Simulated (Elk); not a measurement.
Elk run on Sr3Mg (P1, 4 atoms in the cell): self-consistent single point

Computed with LDA (PW92), all-electron FP-LAPW, Elk's shipped species files, APW+lo basis with extra local orbitals in Elk.

The input file:

```
tasks
  0

xctype
  3

rgkmax
  7.5

gmaxvr
  14.0

nxlo
  2

lorbcnd
  .true.

lmaxi
  2

stype
  3

swidth
  0.00499791

avec
    7.9516648107    0.0000000848    0.0000000000
   -3.9758324788    6.8863436860    0.0000000000
    0.0000000000    0.0000000000   23.3822427441

atoms
  2   : nspecies
  'Sr.in'   : spfname
  3   : natoms; atposl, bfcmt below
  0.6708220000  0.3395930000  -0.0010150000    0.0 0.0 0.0
  0.0038610000  0.0076800000  0.2819410000    0.0 0.0 0.0
  -0.0179200000  -0.0066530000  0.7136970000    0.0 0.0 0.0
  'Mg.in'   : spfname
  1   : natoms; atposl, bfcmt below
  0.6765720000  0.3260470000  0.5053770000    0.0 0.0 0.0

ngridk
  5 5 2
```

Log, with long lists cut:

```
│ Elk code version 10.2.4 │

All units are atomic (Hartree, Bohr, etc.)

│ Ground-state run starting from atomic densities │

Lattice vectors :
   7.951664811      0.8480000000E-07   0.000000000
  -3.975832479       6.886343686       0.000000000
   0.000000000       0.000000000       23.38224274

Unit cell volume      :    1280.362442
Brillouin zone volume :   0.1937343718

Muffin-tin inner radius fraction :   0.1000000000E-01

Nuclei treated as point charges

Species :    1 (Sr)
 parameters loaded from : Sr.in
 name : strontium
 nuclear charge    :   -38.00000000
 electronic charge :    38.00000000
 atomic mass :    159721.4890
 muffin-tin radius :    2.600000000
 number of radial points in muffin-tin :    597
 atomic positions (lattice), magnetic fields (Cartesian) :
   1 :   0.99425000  0.01354600  0.49360800    0.00000000  0.00000000  0.00000000
   2 :   0.32728900  0.68163300  0.77656400    0.00000000  0.00000000  0.00000000
   3 :   0.30550800  0.66730000  0.20832000    0.00000000  0.00000000  0.00000000

Species :    2 (Mg)
 parameters loaded from : Mg.in
 name : magnesium
 nuclear charge    :   -12.00000000
 electronic charge :    12.00000000
 atomic mass :    44305.30462
 muffin-tin radius :    2.200000000
 number of radial points in muffin-tin :    397
 atomic positions (lattice), magnetic fields (Cartesian) :
   1 :   0.00000000  0.00000000  0.00000000    0.00000000  0.00000000  0.00000000

Total number of atoms per unit cell :    4

Spin treatment :
 spin-unpolarised

Number of Bravais lattice symmetries :   24
Number of crystal symmetries         :    1
Crystal has no inversion symmetry
Complex Hermitian eigensolver will be used

k-point grid :      5     5     2
k-point offset :    0.000000000       0.000000000       0.000000000
k-point set is reduced with full crystal symmetry group
Total number of k-points :       50

Muffin-tin radius times maximum |G+k| :    7.500000000
 using average radius
Maximum |G+k| for APW functions       :    3.000000000
Maximum (1/2)|G+k|²                   :    4.500000000
Maximum |G| for potential and density :    14.00000000
 potential will be trimmed for |G| > 2 gkmax
Constant for pseudocharge density :    9
Radial integration step length :    4

G-vector grid sizes :     36    36   105
Number of G-vectors :    59295

Maximum angular momentum used for
 APW functions                      :    8
 outer part of muffin-tin           :    6
 inner part of muffin-tin           :    2

Total nuclear charge    :   -126.0000000
Total core charge       :    86.00000000
Total valence charge    :    40.00000000
Total excess charge     :    0.000000000
Total electronic charge :    126.0000000

Effective Wigner radius, rₛ :    1.343665781

Number of empty states         :   16
Total number of valence states :   36
Total number of core states    :   86

Conduction state local-orbitals added automatically
Total number of local-orbitals :  276

Exchange-correlation functional :      3     0     0
 Perdew-Wang/Ceperley-Alder, Phys. Rev. B 45, 13244 (1992)
 gradient requirement :    0
 local density approximation (LDA)

Smearing type :    3
 Fermi-Dirac
Smearing width :   0.4997910000E-02
Effective electronic temperature (K) :    1578.215154

Mixing type :    3
 Broyden mixing, J. Phys. A: Math. Gen. 17, L317 (1984)

Kohn-Sham potential initialised from atomic data

│ Self-consistent loop started │
│ Loop number : 1 │
 total energy                :     -9733.35378711
│ Loop number : 2 │
 total energy                :     -9733.28904267
RMS change in Kohn-Sham potential (target) :   0.3206845372E-01 (  0.1000000000E-05)
Absolute change in total energy (target)   :   0.6474443548E-01 (  0.1000000000E-03)
│ Loop number : 3 │
 total energy                :     -9733.27130608
RMS change in Kohn-Sham potential (target) :   0.3297847657E-01 (  0.1000000000E-05)
Absolute change in total energy (target)   :   0.3392269783E-01 (  0.1000000000E-03)
│ Loop number : 4 │
 total energy                :     -9733.16790789
RMS change in Kohn-Sham potential (target) :   0.3178578181E-01 (  0.1000000000E-05)
Absolute change in total energy (target)   :   0.1118788636     (  0.1000000000E-03)
│ Loop number : 5 │
 total energy                :     -9733.04485973
RMS change in Kohn-Sham potential (target) :   0.3104948950E-01 (  0.1000000000E-05)
Absolute change in total energy (target)   :   0.1510178783     (  0.1000000000E-03)
│ Loop number : 6 │
 total energy                :     -9732.58036974
RMS change in Kohn-Sham potential (target) :   0.2823176354E-01 (  0.1000000000E-05)
Absolute change in total energy (target)   :   0.5022444590     (  0.1000000000E-03)
│ Loop number : 7 │
 total energy                :     -9728.17987941
RMS change in Kohn-Sham potential (target) :   0.1111861328E-02 (  0.1000000000E-05)
Absolute change in total energy (target)   :    4.526051447     (  0.1000000000E-03)
│ Loop number : 8 │
 total energy                :     -9728.06927292
RMS change in Kohn-Sham potential (target) :   0.8130001484E-03 (  0.1000000000E-05)
Absolute change in total energy (target)   :    1.242119346     (  0.1000000000E-03)
│ Loop number : 9 │
 total energy                :     -9728.05995058
RMS change in Kohn-Sham potential (target) :   0.2748809012E-03 (  0.1000000000E-05)
Absolute change in total energy (target)   :   0.3198521818     (  0.1000000000E-03)
│ Loop number : 10 │
 total energy                :     -9728.06780325
RMS change in Kohn-Sham potential (target) :   0.6436010434E-04 (  0.1000000000E-05)
Absolute change in total energy (target)   :   0.7211037898E-01 (  0.1000000000E-03)
│ Loop number : 11 │
 total energy                :     -9728.06740895
RMS change in Kohn-Sham potential (target) :   0.1058714772E-04 (  0.1000000000E-05)
Absolute change in total energy (target)   :   0.1842189335E-01 (  0.1000000000E-03)
│ Loop number : 12 │
 total energy                :     -9728.06773581
RMS change in Kohn-Sham potential (target) :   0.1368696348E-04 (  0.1000000000E-05)
Absolute change in total energy (target)   :   0.4278607457E-02 (  0.1000000000E-03)
│ Loop number : 13 │
 total energy                :     -9728.06761088
RMS change in Kohn-Sham potential (target) :   0.2401759058E-05 (  0.1000000000E-05)
Absolute change in total energy (target)   :   0.1194579943E-02 (  0.1000000000E-03)
│ Loop number : 14 │
 total energy                :     -9728.06769415
RMS change in Kohn-Sham potential (target) :   0.5513535282E-06 (  0.1000000000E-05)
Absolute change in total energy (target)   :   0.2153806763E-03 (  0.1000000000E-03)
│ Loop number : 15 │
 total energy                :     -9728.06769071
RMS change in Kohn-Sham potential (target) :   0.4042227319E-06 (  0.1000000000E-05)
Absolute change in total energy (target)   :   0.5728634642E-04 (  0.1000000000E-03)
Convergence targets achieved

│ Loop number : 16 │

Energies :
 Fermi                       :     0.114340001264
 sum of eigenvalues          :     -5732.48312087
 electron kinetic            :      10010.4550714
 core electron kinetic       :      9802.59333609
 Coulomb                     :     -19418.5679726
 Coulomb potential           :     -15319.0143054
 nuclear-nuclear             :     -795.646881973
 electron-nuclear            :     -21926.8278759
 Hartree                     :      3303.90678529
 Madelung                    :     -11759.0608199
 xc potential                :     -423.923886961
 exchange                    :     -308.648623211
 correlation                 :     -11.2966699650
 electron entropic           :    -0.950875393169E-02
 total energy                :     -9728.06770310

Density of states at Fermi energy :    109.2001703
 (states/Hartree/unit cell)

Estimated indirect band gap :   0.6732429231E-02
 from k-point     38 to k-point     28
Estimated direct band gap   :   0.1207795196E-01
 at k-point     49

Charges :
 core                        :    86.00000000
 valence                     :    40.00000000
 interstitial                :    7.787464102
 muffin-tins (core leakage)
  species :    1 (Sr)
   atom    1                 :    35.91324422     (  0.2864739996E-04)
   atom    2                 :    35.91780488     (  0.2866419035E-04)
   atom    3                 :    35.92798901     (  0.2870239179E-04)
  species :    2 (Mg)
   atom    1                 :    10.45349778     ( -0.4440892099E-15)
 total in muffin-tins        :    118.2125359
 total calculated charge     :    126.0052721
 total charge                :    126.0000000
 error                       :   0.5272100515E-02

│ Self-consistent loop stopped │
```

The run converged in 16 iterations. The count includes the last loop, which Elk runs after its targets are met.

The starting cell comes from a database of computed structures (which also holds hypothetical and non-ambient phases and stackings), without a prior relaxation at this level. Its atoms were displaced at random from the sites of space group no. 187. Values depend on the basis (sphere radii, cutoffs, local orbitals), which need not be converged. The log's line on a gap gives a spacing of levels on this mesh, which the program prints for metals too.

Cost on one core of a shared machine: roughly 9 min.
